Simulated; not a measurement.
# GdCuN2: Hubbard U from linear response, part 2 of 2

Aim: a Hubbard U for Cu and Gd in GdCuN2 from linear response.

functionals named at each step; plane waves, U on orthogonalised atomic orbitals unless named otherwise, collinear spin, no spin–orbit coupling.

So far. Step 4 (PBE, one cell): U on Cu is 9.49 eV. All images of the site are shifted together here, so the value is not converged.

## 6. PBE, one cell

Level of this step: PBE with U on Cu d by linear response and U on Gd f by linear response, ortho-atomic projectors.

This input is changed on purpose, to see how the response run answers a poor choice.

File input.yaml:

```yaml
crystal:
  lattice:
    - [3.490164926, 0.0, 0.0]
    - [0.0, 4.331811532, 6.57164917]
    - [0.0, 0.0, 6.57164917]
  atoms:
    - { symbol: Gd, position: [0.0, 0.0, 0.015696682], spin: 7.7 }
    - { symbol: Gd, position: [0.0, 0.5, 0.015696682], spin: -7.7 }
    - { symbol: Cu, position: [0.5, 0.0, 0.390245717] }
    - { symbol: Cu, position: [0.5, 0.5, 0.390245717] }
    - { symbol: "N", position: [0.5, 0.8336244525, 0.855904303] }
    - { symbol: "N", position: [0.5, 0.3336244525, 0.855904303] }
    - { symbol: "N", position: [0.5, 0.1663755475, 0.523153208] }
    - { symbol: "N", position: [0.5, 0.6663755475, 0.523153208] }
magnetization:
  spin_polarized: true
kpoints:
  mp_grid: { grid: [7, 7, 7] }
hamiltonian:
  xc: pbe
  hubbard:
    sites:
      - { species: Cu, l: d, u_eff: linear-response }
      - { species: Gd, l: f, u_eff: linear-response }
    projectors: ortho-atomic
    lr: { d_alpha: 1.0 }
scf:
  occupations: { method: fermi_dirac, width: 0.05 }
  max_iter: 100
output:
  eigenvalues: true
```

Started as:

```bash
> dft run input.yaml --threads 4 --pin off --max-ram 8192MiB --backend cpu --events-out ev --progress --plain --runs-dir out
```

Numbers of over 12 decimals in the logs are rounded to 6 here.

Log:

```text
[...]
LR-U cycle 1: input U_eff = [0.000, 0.000, 0.000, 0.000] eV
Crystal: 8 atoms, lattice volume = 99.355 Å³
Basis set: ecut = 420 eV, 1929 PW (Γ)
Bands: 66, of which v1, the nominal top of the filled ones, is band 47 counted from 1 (46 counted from 0)
Symmetry: 4 space group operations
[...]
k-points: 64 of 343 (time reversal used)
[...]
Starting moments: Σ|m| = 15.4 μB on 2 of 8 sites
[...]
SCF iter   1: F=—  HF=-33488.987811 eV  |F-HF|=—  |Δ(HF+E_count)|=         —  Δρ=7.07e-1 (↑7.07e-1 ↓7.07e-1)  dr2=1.76e3  dr2_m=6.31e1  M=0.000 μB ∫|m|=1.755 μB  β_m=0.30  ethr=1.00e-1  ⟨swp⟩=4.4  Hψ=10732  notcnv=0
[...]
SCF iter  27: F=-33451.392789 eV  HF=-33451.392789 eV  |F-HF|=2.18e-11  |Δ(HF+E_count)|=  1.46e-11  Δρ=7.35e-8 (↑7.35e-8 ↓7.35e-8)  dr2=2.09e-11  dr2_m=2.30e-13  M=0.000 μB ∫|m|=14.007 μB  ethr=2.50e-12 (applied; sched 1.00e-12)  ⟨swp⟩=2.0  Hψ=7285  notcnv=0
SCF 1 converged in 27 iterations: F = -33451.392789 eV  dr2 = 2.09e-11
[...]
SCF 2 converged in 19 iterations: F = -33444.225629 eV  dr2 = 9.95e-11
[...]
SCF 3 converged in 21 iterations: F = -33458.674047 eV  dr2 = 7.68e-11
[...]
SCF 4 converged in 20 iterations: F = -33441.842178 eV  dr2 = 1.56e-11
[...]
SCF 5 converged in 19 iterations: F = -33461.004938 eV  dr2 = 1.18e-10
[...]
LR-U cycle 1: largest |computed − input| of the U and V asked for = 9.8675 eV
LR-U cycle 1: input U_eff = [0.000, 0.000, 0.000, 0.000] eV
[...]
SCF 6 converged in 28 iterations: F = -33451.392789 eV  dr2 = 3.56e-12
[...]
SCF 7 converged in 20 iterations: F = -33449.591689 eV  dr2 = 6.94e-12
[...]
SCF 8 converged in 20 iterations: F = -33453.201114 eV  dr2 = 2.33e-12
[...]
SCF 9 converged in 20 iterations: F = -33448.999014 eV  dr2 = 4.84e-12
[...]
SCF 10 converged in 19 iterations: F = -33453.790407 eV  dr2 = 9.74e-12
LR-U cycle 1: largest |computed − input| of the U and V asked for = 9.4829 eV
[...]
SCF 11 converged in 16 iterations: F = -33447.929188 eV  dr2 = 2.84e-8
SCF converged after 16 iterations
Magnetization: 0.0000 μB (47.0000 up, 47.0000 down)
Absolute magnetization: 14.4404 μB (∫|ρ↑−ρ↓|, with the PAW one-centre terms)
[...]
Per-site moments (μB) at R_I (Å): [(6.950842, 1.046719), (-6.950842, 1.046719), (-0.00494566, 0.807117), (0.00494566, 0.807117), (0.013193, 0.594584), (-0.013193, 0.594584), (0.013193, 0.594584), (-0.013193, 0.594584)]
Free energy (F): -33447.929188 eV
[...]
Internal energy: -33447.910685 eV  (E = F + TS)
E sigma→0 (E₀):  -33447.919937 eV
Entropy (-TS):   -0.018502 eV (-2.313 meV/atom)
Fermi energy:    15.597769 eV
[...]
--- Band table (eV; the first three rows and the last of 128) ---
  k-point 0 ↑: bands = [... 43 lower, 13.5167, 14.9432, 14.9648, 15.0429, 16.0116, 16.3100, 17.0214, 17.9096, ... 15 higher]
  k-point 1 ↑: bands = [... 43 lower, 13.3658, 14.7719, 15.0859, 15.3871, 15.5641, 16.4577, 17.0445, 17.8710, ... 15 higher]
  k-point 2 ↑: bands = [... 43 lower, 13.2365, 14.4110, 14.6765, 15.0865, 16.2390, 16.8102, 17.2477, 17.8270, ... 15 higher]
  k-point 63 ↓: bands = [... 43 lower, 13.8858, 14.3545, 14.4894, 15.0246, 15.0257, 15.5271, 17.8162, 17.8954, ... 15 higher]
Occupation matrices written to <dir>
```

Elapsed: 8.2 min, on 4 threads of Arm Neoverse V2, shared host; peak memory 1.2 GiB.

The SCF loop closed, but a setting was changed on purpose, so the numbers serve as a test and not as the result.

The fault put into the input: a perturbation far outside the linear range.

It printed U = 9.48 eV for Cu, from a second pass in which the program cut the shift to 0.25 eV.

## 7. PBE, shifted q-mesh 2×2×2

A mesh of wavevectors stands for a supercell in which the shifted site is farther from its images; shifted off q = 0, it leaves out the wavevector at which all images move together.

Changes to input.yaml since step 6:

```diff
@@ -17,3 +17,3 @@
 kpoints:
-  mp_grid: { grid: [7, 7, 7] }
+  mp_grid: { grid: [8, 4, 8] }
 hamiltonian:
@@ -25,6 +25,5 @@
     projectors: ortho-atomic
-    lr: { d_alpha: 1.0 }
+    lr: { qmesh: [2, 2, 2], qmesh_shift: [0.5, 0.5, 0.5] }
 scf:
   occupations: { method: fermi_dirac, width: 0.05 }
-  max_iter: 100
 output:
```

Log:

```text
Engine: dft, aarch64-unknown-linux-gnu
Pseudopotentials: kind: paw
Pseudopotential: Gd, paw, valence charge 18, recommended cutoff 420 eV (normal), Gd.paw
Pseudopotential: Cu, paw, valence charge 19, recommended cutoff 420 eV (normal), Cu.paw
Pseudopotential: N, paw, valence charge 5, recommended cutoff 420 eV (normal), N.paw
Functional definition: PBE
  parameter kappa = 0.804
  parameter beta = 0.066725
  exchange = pbe_x(kappa = kappa, mu = beta*pi^2/3)
  correlation = pbe_c(beta = beta)
davidson cushion auto → off  (block headroom 19 ≥ Hubbard manifold empty extent 7; pin scf.eigensolver.cushion to override)
LR-U cycle 1: input U_eff = [0.000, 0.000, 0.000, 0.000] eV
Crystal: 8 atoms, lattice volume = 99.355 Å³
Basis set: ecut = 420 eV, 1929 PW (Γ)
Bands: 66, of which v1, the nominal top of the filled ones, is band 47 counted from 1 (46 counted from 0)
Symmetry: 4 space group operations
Space group: Pmm2 (ITA 25), of the structure as read, at distance tolerance 4.6e-5 Å
Magnetic group: BNS 25.64 (UNI 162), of the structure as read, at distance tolerance 4.6e-5 Å
k-points: 65 of 256 (time reversal used)
Non-local potential: Gd, projectors of the file, l = 0: 3, l = 1: 2, l = 2: 2, l = 3: 3
Non-local potential: Cu, projectors of the file, l = 0: 3, l = 1: 2, l = 2: 3, l = 3: 1
Non-local potential: N, projectors of the file, l = 0: 2, l = 1: 2, l = 2: 1
PAW form: soft (Blöchl's): semilocal exchange-correlation on the pseudo side does not see the compensation charge
PAW one-centre angular grid: Gd, 590 points (default); XC on 64 Gauss nodes
PAW one-centre angular grid: Cu, 590 points (default); XC on 64 Gauss nodes
PAW one-centre angular grid: N, 110 points (default); XC on 64 Gauss nodes
[...]
SCF iter  24: F=—  HF=-33451.394637 eV  |F-HF|=—  |Δ(HF+E_count)|=   2.34e-9  Δρ=8.11e-7 (↑8.11e-7 ↓8.11e-7)  dr2=3.29e-9  dr2_m=2.35e-11  M=0.000 μB ∫|m|=14.006 μB  β_m=0.80  ethr=4.69e-11  ⟨swp⟩=3.5  Hψ=8236  notcnv=0
SCF iter  25: F=—  HF=-33451.394637 eV  |F-HF|=—  |Δ(HF+E_count)|=  6.77e-10  Δρ=5.76e-7 (↑5.76e-7 ↓5.76e-7)  dr2=1.09e-9  dr2_m=2.27e-12  M=0.000 μB ∫|m|=14.006 μB  β_m=0.90  ethr=3.69e-12 (applied; sched 3.50e-12)  ⟨swp⟩=4.5  Hψ=10170  notcnv=0
SCF iter  26: F=—  HF=-33451.394637 eV  |F-HF|=—  |Δ(HF+E_count)|=  3.64e-11  Δρ=2.27e-7 (↑2.27e-7 ↓2.27e-7)  dr2=2.05e-10  dr2_m=2.99e-12  M=0.000 μB ∫|m|=14.006 μB  β_m=0.82  ethr=2.52e-12 (applied; sched 1.16e-12)  ⟨swp⟩=2.0  Hψ=7396  notcnv=0
SCF iter  27: F=—  HF=-33451.394637 eV  |F-HF|=—  |Δ(HF+E_count)|=  2.91e-11  Δρ=9.79e-8 (↑9.79e-8 ↓9.79e-8)  dr2=3.93e-11  dr2_m=1.77e-13  M=0.000 μB ∫|m|=14.006 μB  β_m=0.88  ethr=2.52e-12 (applied; sched 1.00e-12)  ⟨swp⟩=2.0  Hψ=7395  notcnv=0
SCF iter  28: F=-33451.394637 eV  HF=-33451.394637 eV  |F-HF|=1.46e-11  |Δ(HF+E_count)|=    0.00e0  Δρ=4.33e-8 (↑4.33e-8 ↓4.33e-8)  dr2=6.86e-12  dr2_m=9.22e-14  M=0.000 μB ∫|m|=14.006 μB  ethr=2.50e-12 (applied; sched 1.00e-12)  ⟨swp⟩=2.0  Hψ=7393  notcnv=0
SCF 1 converged in 28 iterations: F = -33451.394637 eV  dr2 = 6.86e-12
[...]
LR-U reference ψ shed before the perturbed-orbit SCFs — 0.25 GiB of wavefunction and exchange-operator storage released
NSCF: frozen V_eff on 65 k-points
NSCF: frozen V_eff on 320 k-points
DFPT response loops at q = (0.25, 0.25, 0.25) (fractional): preconditioner auto → Kerker (q_TF=auto, 2.703 Å⁻¹) (partly filled bands, converged f_vac=0.005); β = 1.00, the filter's whole step (`scf.mixing.beta` (0.30) is not read by the response loops under this deck's `scf.mixing.preconditioner`; to damp them name `kerker` or `kerker_dos`, under which they read `scf.mixing.beta`, and type it under 1.00, their step now; both keys bind the ground state too); Broyden in place of MSR1
NSCF: frozen V_eff on 320 k-points
DFPT response loops at q = (0.25, 0.25, -0.25) (fractional): mixed as the last ones told, above
```

Elapsed: 8.2 min, on 4 threads; peak memory 3.7 GiB.

The run was stopped unfinished when the time set aside for it ran out, so what it printed is not taken as a result.

## 8. Comparison

3 further runs (PBE, one cell, self-consistent, PBE, q-mesh 2×2×2, with V and PBE, q-mesh 2×2×2, with ligand U) did not converge, ran out of time or were refused, and are not shown.

```
          run  k-mesh  state of the response  U(Cu) (eV)  U(Gd) (eV)  largest moment at that U (μB)  CPU time
          PBE   8×8×8                      -           0           0                           6.78   2.9 min
PBE, one cell   5×5×5           chosen order        9.49        4.59                           6.95   6.8 min
```

## 9. Outcome

| Quantity | Value |
| --- | --- |
| U(Cu) | 9.49 eV |

Linear response puts U for Cu in GdCuN2 at 9.5 eV (PBE, one cell); no second recipe is at hand, so this account does not test its convergence. On one cell a shifted site acts on its own images, and only a mesh of wavevectors or a supercell can show how far that value is converged. A d shell holds 9.58 electrons, nearly full: χ and χ₀ are then small, and U is a difference of large inverses that is not to be trusted. The magnetic states on which the responses were measured: chosen order; 3 starts finished among the 3 run to choose the order.

[Logs and program files are shortened in this print: banners, set-up blocks, solver, clock and traceback lines can be left out without a mark of their own.]

[Logs are printed without paths, hosts, clocks, repeated set-up lines and the standing remarks that a program may print on its own settings, such as how far it seeks lower states.]

[Hosts, paths, dates, database ids (printed as entryN), source tags and the programs' standing remarks are cut or masked in the printed files.]

[Where a cell is said to come from a database of computed structures, the database is the Materials Project.]
